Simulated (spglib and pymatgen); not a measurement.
```yaml
crystal:
  lattice:
    - [0.00000, 3.35467, 3.35467]
    - [3.35467, 0.00000, 3.35467]
    - [3.35467, 3.35467, 0.00000]
  atoms:
    - { symbol: Zr, position: [0.00000, 0.00000, 0.00000] }
    - { symbol: Zn, position: [0.25000, 0.25000, 0.25000] }
    - { symbol: Ni, position: [0.12776, 0.62408, 0.62408] }
    - { symbol: Ni, position: [0.62408, 0.12776, 0.62408] }
    - { symbol: Ni, position: [0.62408, 0.62408, 0.12776] }
    - { symbol: Ni, position: [0.62408, 0.62408, 0.62408] }
```

Question: Give the reciprocal lattice vectors (with 2π) and the volume of the Brillouin zone.

Answer: rows in 1/Å:
```
-0.9365   0.9365   0.9365
 0.9365  -0.9365   0.9365
 0.9365   0.9365  -0.9365
```

Zone volume 3.285 Å⁻³.

Question: Reduce the Γ-centred 9×9×9 Monkhorst–Pack mesh by symmetry and time reversal: how many points are left?

Answer: 35 of 729.

Structure: Materials Project mp-11533, relaxed with DFT. (spglib and pymatgen; tolerance 0.01 Å.)
